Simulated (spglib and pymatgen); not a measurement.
LiNdTiO4: tetragonal, a = 3.7474 Å, b = 3.7474 Å, c = 12.2478 Å, α = 90.00°, β = 90.00°, γ = 90.00°.

### Question
Give the spacings of the planes (103) and (320) and the angle between them.

### Answer
d(103) = 2.761 Å, d(320) = 1.039 Å, angle between normals 52.2°; both lie in the zone [-6 9 2].

### Question
Compute d for (-1 -1 2) and (221) and their interplanar angle.

### Answer
d(-1 -1 2) = 2.432 Å, d(221) = 1.317 Å, angle between normals 150.4°; both lie in the zone [-1 1 0].

### Question
Give the spacings of the planes (302) and (3 2 -2) and the angle between them.

### Answer
d(302) = 1.224 Å, d(3 2 -2) = 1.025 Å, angle between normals 39.6°; both lie in the zone [-2 6 3].

Structure: Materials Project mp-10520, relaxed with DFT. Analysis: spglib and pymatgen, 0.01 Å.
